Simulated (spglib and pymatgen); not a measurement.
Space group Pnma (No. 62); a = 7.4914 Å, b = 10.1166 Å, c = 6.6181 Å, α = 90.00°, β = 90.00°, γ = 90.00°

```json
[
 {"atom": "La", "site": "8d", "symmetry": "1", "x": "0.1703", "y": "0.0703", "z": "0.1739"},
 {"atom": "La", "site": "4c", "symmetry": ".m.", "x": "0.0445", "y": "0.2500", "z": "0.6516"},
 {"atom": "Os", "site": "4c", "symmetry": ".m.", "x": "0.3810", "y": "0.2500", "z": "0.4471"}
]
```

**Question.** List the strongest reflections for Mo Kα radiation (λ = 0.71073 Å).

**Answer.** Simulated powder pattern, Mo Kα, λ = 0.71073 Å (kinematic, ideal powder, no thermal factors, no anomalous dispersion; the 30 strongest lines at most, above 1 %, up to 2θ = 45°):

```json
[
 {"2θ (°)": "8.06", "I/Imax (%)": "33", "hkl": "(020)"},
 {"2θ (°)": "8.22", "I/Imax (%)": "36", "hkl": "(101)"},
 {"2θ (°)": "9.15", "I/Imax (%)": "40", "hkl": "(111)"},
 {"2θ (°)": "13.15", "I/Imax (%)": "38", "hkl": "(211)"},
 {"2θ (°)": "13.48", "I/Imax (%)": "19", "hkl": "(102)"},
 {"2θ (°)": "13.56", "I/Imax (%)": "42", "hkl": "(220)"},
 {"2θ (°)": "13.58", "I/Imax (%)": "67", "hkl": "(031)"},
 {"2θ (°)": "14.08", "I/Imax (%)": "100", "hkl": "(112)"},
 {"2θ (°)": "14.64", "I/Imax (%)": "88", "hkl": "(131)"},
 {"2θ (°)": "14.75", "I/Imax (%)": "29", "hkl": "(022)"},
 {"2θ (°)": "14.90", "I/Imax (%)": "83", "hkl": "(221)"},
 {"2θ (°)": "15.73", "I/Imax (%)": "33", "hkl": "(122)"},
 {"2θ (°)": "16.15", "I/Imax (%)": "21", "hkl": "(040)"},
 {"2θ (°)": "16.30", "I/Imax (%)": "62", "hkl": "(230)"},
 {"2θ (°)": "16.97", "I/Imax (%)": "51", "hkl": "(212)"},
 {"2θ (°)": "17.50", "I/Imax (%)": "37", "hkl": "(301)"},
 {"2θ (°)": "17.96", "I/Imax (%)": "34", "hkl": "(311)"},
 {"2θ (°)": "20.98", "I/Imax (%)": "43", "hkl": "(123)"},
 {"2θ (°)": "21.33", "I/Imax (%)": "19", "hkl": "(331)"},
 {"2θ (°)": "22.75", "I/Imax (%)": "23", "hkl": "(401)"},
 {"2θ (°)": "23.90", "I/Imax (%)": "26", "hkl": "(332)+(341)"},
 {"2θ (°)": "24.33", "I/Imax (%)": "29", "hkl": "(060)"},
 {"2θ (°)": "24.39", "I/Imax (%)": "31", "hkl": "(152)"},
 {"2θ (°)": "25.07", "I/Imax (%)": "18", "hkl": "(430)"},
 {"2θ (°)": "25.30", "I/Imax (%)": "16", "hkl": "(143)"},
 {"2θ (°)": "25.41", "I/Imax (%)": "22", "hkl": "(104)"},
 {"2θ (°)": "26.20", "I/Imax (%)": "23", "hkl": "(252)"},
 {"2θ (°)": "32.33", "I/Imax (%)": "27", "hkl": "(334)"},
 {"2θ (°)": "33.53", "I/Imax (%)": "18", "hkl": "(035)"},
 {"2θ (°)": "35.47", "I/Imax (%)": "17", "hkl": "(164)+(453)"}
]
```

Coordinates from mp-1189101 of the Materials Project (computed, not measured). Analysis: spglib and pymatgen, 0.01 Å.
